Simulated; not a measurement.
# Random rock-salt alloy of HfN and WN: a scan of a strain by script

Aim: the energy and the gap along a strain, with no relaxation at each point.

Calculated with an electronic-structure code; Kohn-Sham DFT, revPBE, PAW set soft_1, plane waves.

### Step 1. The structure

The cell holds 64 atoms: 8 Hf, 32 N and 24 W. Its edges and angles: a = 8.457 Å, b = 8.457 Å, c = 8.457 Å, α = 90.0°, β = 90.0°, γ = 90.0°. Rock-salt HfN, 2 x 2 x 2 conventional cells, 24 of 32 Hf sites given to W at random (x = 0.750), lattice by Vegard's rule (a = 4.229 A); displaced by a Gaussian of 0.02 A.

### Step 2. Running it

ASE makes the structure inside the script; the seeds are typed, so the same atoms come back each time. The 2×2×2 mesh is chosen so that along the periodic directions points times cell width come to 16.9 Å or more. A smearing of 0.025 eV is typed, narrow for a metal. The PAW files are read from a folder beside the script (unnamed code's set soft_1), and the density starts from superposed atoms. These files were made with PBE and serve the other functionals as an approximation. The atoms are relaxed first, so that the scan starts at or near a minimum at this cell. No cutoff is typed, so the potentials' recommended one is used (420 eV). Small strains of both signs give the curvature.

Contents of curve.py:

```python
import time
import warnings
import numpy as np
from ase.build import bulk
import dft as az

warnings.simplefilter("ignore", az.DeckWarning)
u = bulk('HfN', 'rocksalt', a=4.2287, cubic=True)
atoms = u.repeat([2, 2, 2])
rng = np.random.default_rng(148)
sites = rng.permutation([a.index for a in atoms if a.symbol == 'Hf'])
new = ['W'] * 24
for k, e in zip(sites, new): atoms[k].symbol = e
atoms.rattle(0.02, seed=148)
atoms.wrap()
print(atoms.get_chemical_formula(), "-", len(atoms), "atoms; cell", atoms.cell.cellpar().round(3))

def setup(atoms):
    return (
        az.Crystal.from_ase(atoms)
        .calculation()
        .functional("revpbe")
        .pseudopotentials("paw", paw={"folder": "./paw"}, xc_functional="pbe")
        .kpoints(2, 2, 2)
        .occupations("fermi_dirac", width=0.025)
    )

def gap_of(report):
    e = np.concatenate(report["eigenvalues_ev"]); f = np.concatenate(report["occupations"])
    f = f / f.max()  # a half-filled level counts on both sides, so the gap is then zero
    return e[f > 0.3].max(), e[f < 0.7].min()

def relaxed(atoms):
    steps = []
    calc = setup(atoms).relax(force_tolerance=0.03, max_steps=46).forces()
    keep = lambda event: steps.append(event["data"]) if event["event"] == "relax_step" and event["data"].get("accepted", True) else None
    try:
        az.Session.from_yaml(calc.to_yaml()).plan(threads=4).execute(on_event=keep)
    except az.NonConvergedError as error:
        print("relaxation stopped at the step limit:", str(error).split(". ")[0])
    final = atoms.copy()
    final.set_cell(steps[-1].get("cell_ang", atoms.cell))
    final.positions = steps[-1]["positions_ang"]
    print(f"{len(steps)} steps, energy change {steps[-1]['lagrangian_ev'] - steps[0]['lagrangian_ev']:+.3f} eV, largest force component {steps[-1]['allowed_force_max_ev_ang']:.3f} eV/A", flush=True)
    return final

start = time.time()
start_cell = relaxed(atoms)
start_cell.set_constraint()
print(f"relaxed first, in {time.time() - start:.0f} s")

rows = []
for x in [-0.03, -0.02, -0.01, 0, 0.01, 0.02, 0.03]:
    a = start_cell.copy()
    a.set_cell(a.cell[:] @ (np.eye(3) + x * np.array([[0, 0, 0], [0, 0, 0], [0, 0, 1]])), scale_atoms=True)
    try:
        r = setup(a).forces().stress().band_table().run(threads=4).report
    except az.DftError as error:
        print(x, 'failed:', str(error)[:110])
        continue
    print(x, f"F = {r['free_energy_ev']:.4f} eV after {r['n_iterations']} iterations", flush=True)
    homo, lumo = gap_of(r)
    rows.append((x, r['free_energy_ev'], np.sqrt(np.mean(np.square(r['forces_ev_ang']))), max(lumo - homo, 0), np.trace(r['stress_gpa']) / 3))
low = min(e for _, e, *_ in rows)
print("    strain  E - Emin (meV/atom)  rms force (eV/A)  gap (eV)  P (GPa)")
for x, e, f, gap, p in rows:
    print(f"{x:10.3f} {1000 * (e - low) / len(atoms):20.2f} {f:17.3f} {gap:9.3f} {p:8.2f}")
```

Started as:

```console
$ python curve.py
```

The log of the run:

```text
Hf8N32W24 - 64 atoms; cell [ 8.457  8.457  8.457 90.    90.    90.   ]
17 steps, energy change -13.817 eV, largest force component 0.023 eV/A
relaxed first, in 1030 s
-0.03 F = -387652.9383 eV after 15 iterations
-0.02 F = -387656.0411 eV after 16 iterations
-0.01 F = -387658.6265 eV after 16 iterations
0 F = -387660.7388 eV after 16 iterations
0.01 F = -387662.4273 eV after 16 iterations
0.02 F = -387663.7378 eV after 16 iterations
0.03 F = -387664.7186 eV after 16 iterations
    strain  E - Emin (meV/atom)  rms force (eV/A)  gap (eV)  P (GPa)
    -0.030               184.07             0.231     0.000    71.74
    -0.020               135.59             0.148     0.000    65.05
    -0.010                95.19             0.071     0.000    58.91
     0.000                62.18             0.006     0.000    53.28
     0.010                35.80             0.066     0.000    48.10
     0.020                15.32             0.127     0.000    43.35
     0.030                 0.00             0.184     0.000    39.01
```

Elapsed: 30 min, on 4 threads of Arm Neoverse V1, shared host; peak memory 5.6 GiB.

### Step 3. Outcome

```json
{
 "lowest point of the scan": "a strain of +0.03",
 "energy range": "184 meV/atom",
 "curvature of the energy density for a stretch along z": "1124 GPa"
}
```

**Reading.** The energy falls all the way to the end of the scan at a strain of +0.03, so no minimum is bracketed; the scan spans 184 meV/atom. The curvature for a stretch along z is 1124 GPa; the ions are clamped to the strained cell, which stiffens it against the relaxed value when the start is relaxed, and any stress left in the start enters it too (here 53.3 GPa). Bands overlap or touch in every run, so the cell is a metal at this level and any non-zero gap printed is a spacing between sampled levels. A metal needs a dense mesh, and this one wasn't tested.

[Logs are printed without paths, hosts, clocks, repeated set-up lines and the standing remarks that a program may print on its own settings, such as how far it seeks lower states.]

[Hosts, paths, dates, database ids (printed as entryN), source tags and the programs' standing remarks are cut or masked in the printed files.]

[Scripts of this kind were picked in part by their result: those with far moves, changed bonds, near-zero gaps or large misses at database cells are mostly left out.]
